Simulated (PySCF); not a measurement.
Gas-phase reaction: 5 CHF2 + C3H5 (allyl) → 2 C2HF5 + C4H8 (isobutene)

Method: PySCF energies plus ideal-gas RRHO corrections (1 bar). S°(298 K) at PBE0/def2-TZVP differs from the NASA 1993 table for C3H5 (allyl) (-17 J/mol/K); whether the harmonic model or the table's entry is off was not settled. † marks an energy on the PBE0/def2-TZVP geometry and frequencies; other levels use their own. CCSD(T) freezes the core. 6-31G* has spherical d functions here. Open shells (unrestricted): CHF2 (multiplicity 2), C3H5 (allyl) (multiplicity 2); the rest are closed-shell singlets. B3LYP is the form with VWN-RPA correlation. CHF2: computed as isolated molecules; such fragments, hydroxides, amides, oligomers or adducts are transient or little studied in the gas. CCSD(T) isn't extrapolated to the basis-set limit. The harmonic model lacks anharmonicity and excited electronic states, which grow with temperature; levels with a mode under 35 cm⁻¹ are left out. Internal rotation in C2HF5, C4H8 (isobutene) is treated as a harmonic vibration of one conformer, which makes the entropy rough. Warning, spin contamination: C3H5 (allyl) (CCSD(T)/def2-SVP†).

| level | ΔE electronic, kJ | ΔH°(298 K), kJ | ΔS°(298 K), J/K | ΔG°(1600 K), kJ |
|---|---|---|---|---|
| B3LYP/6-31G* | -1201 | -1155 | -579 | -258 |
| B3LYP/def2-TZVP† | -1104 | -1061 | -581 | -160 |
| CCSD(T)/def2-SVP† | -1244 | -1200 | -581 | -300 |
| PBE/def2-TZVP† | -1142 | -1098 | -581 | -198 |
| PBE0/def2-TZVP | -1163 | -1119 | -581 | -218 |
| ωB97X-V/def2-TZVP† | -1224 | -1181 | -581 | -280 |
ΔH° is lowest at CCSD(T)/def2-SVP† and highest at B3LYP/def2-TZVP†. No reference value is set beside these.
